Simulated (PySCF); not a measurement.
Gas-phase reaction: WCl6 + O + F2O ⇌ WO2F2 + 6 Cl

Computed with PySCF and rigid-rotor harmonic-oscillator thermochemistry at 1 bar. † marks an energy on the PBE0/def2-TZVP geometry and frequencies. MP2 and CCSD(T) freeze the core. Open shells (unrestricted): O (multiplicity 3, electronic degeneracy 9), Cl (multiplicity 2, electronic degeneracy 6); the rest are closed-shell singlets. Spin-orbit splitting is ignored; it lowers the true energy and changes the entropy of O, Cl. B3LYP is the form with VWN-RPA correlation. W: scalar-relativistic def2 core potential, no spin-orbit coupling. WO2F2: computed as isolated molecules; such fragments, hydroxides, amides, oligomers or adducts are transient or little studied in the gas. MP2 isn't extrapolated to the basis-set limit; its ΔH°(298 K) is -189.6 kJ in def2-SVP and -62.5 kJ in def2-TZVPP. CCSD(T) isn't extrapolated to the basis-set limit. The harmonic model lacks anharmonicity and excited electronic states, which grow with temperature; levels with a mode under 35 cm⁻¹ are left out. Soft modes under 120 cm⁻¹ make the harmonic entropy rough for WCl6. Warning, large T1 diagnostic: WCl6, WO2F2 (CCSD(T)/def2-SVP†).

ΔH° and ΔS° at 298 K: B3LYP/def2-TZVP† -88 kJ, 503 J/K; BLYP/def2-TZVP† -70 kJ, 503 J/K; CCSD(T)/def2-SVP† -168 kJ, 503 J/K; M06-2X/def2-TZVP† -44 kJ, 503 J/K; MP2/def2-SVP† -190 kJ, 503 J/K.

Q: With the heat capacities included, give log10 K (1 bar) at 600, 800, 1000, 1200, 1600 K from B3LYP/def2-TZVP†, BLYP/def2-TZVP†, CCSD(T)/def2-SVP†, M06-2X/def2-TZVP†, MP2/def2-SVP†.

A: 
```csv
T (K),B3LYP/def2-TZVP†,BLYP/def2-TZVP†,CCSD(T)/def2-SVP†,M06-2X/def2-TZVP†,MP2/def2-SVP†
600,33.9,32.3,40.9,30.1,42.7
800,32.0,30.8,37.2,29.1,38.6
1000,30.8,29.8,35.0,28.5,36.1
1200,30.0,29.2,33.5,28.1,34.4
1600,29.0,28.4,31.6,27.5,32.3
```
